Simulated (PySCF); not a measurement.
Gas-phase reaction: GeO + H2O + H2O2 → Ge(OH)4

Energies from PySCF (xtb for GFN2), thermal terms from the rigid-rotor harmonic-oscillator model, ideal gas at 1 bar. † marks an energy on the PBE0/def2-TZVP geometry and frequencies; other levels use their own. CCSD(T) freezes the core. All species are closed-shell singlets. B3LYP is the form with VWN-RPA correlation. Ge: all electrons, no relativistic terms. Ge(OH)4: computed as isolated molecules; such fragments, hydroxides, amides, oligomers or adducts are transient or little studied in the gas. CCSD(T) isn't extrapolated to the basis-set limit. Warning, large T1 diagnostic: GeO (CCSD(T)/def2-TZVPP†). Warning, point group unlike the PBE0 one: H2O2 (GFN2-xTB).

```csv
level,"ΔH°(298 K), kJ"
B3LYP/def2-TZVP†,-561
BLYP/def2-TZVP†,-501
CCSD(T)/def2-TZVPP†,…
GFN2-xTB,-415
M06-2X/def2-TZVP†,-684
PBE0/def2-QZVP†,…
PBE0/def2-TZVP,…
LDA/def2-TZVP†,-636
ωB97M-V/def2-TZVP†,…
ωB97X-V/def2-TZVP†,-626
```

### Question
Complete the blanks.

### Answer

- CCSD(T)/def2-TZVPP†, ΔH°(298 K), kJ: -619
- PBE0/def2-QZVP†, ΔH°(298 K), kJ: -603
- PBE0/def2-TZVP, ΔH°(298 K), kJ: -607
- ωB97M-V/def2-TZVP†, ΔH°(298 K), kJ: -610
